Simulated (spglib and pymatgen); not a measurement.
# CePPd in P6₃/mmc

Space group P6₃/mmc (No. 194); a = b = 4.2389 Å, c = 7.8967 Å, α = β = 90.00°, γ = 120.00°

| atom | site | symmetry | x | y | z |
|---|---|---|---|---|---|
| Ce | 2a | -3m. | 0.0000 | 0.0000 | 0.0000 |
| P | 2d | -6m2 | 0.6667 | 0.3333 | 0.2500 |
| Pd | 2c | -6m2 | 0.3333 | 0.6667 | 0.2500 |

**Question.** Do the factor-group analysis of the Γ-point phonons.

**Answer.** Point group 6/mmm, 6 atoms in the primitive cell, 18 modes. Γ = 2B1g + 2E2g + 3A2u + B2u + 3E1u + E2u. Acoustic: A2u + E1u. IR active: 2A2u + 2E1u. Raman active: 2E2g. Silent: 2B1g + B2u + E2u. (Labels as in phonopy's character tables, standard setting.)

The structure is the DFT-relaxed one (GGA, GGA+U or r2SCAN) of Materials Project entry mp-7003. By spglib and pymatgen, symprec 0.01 Å.
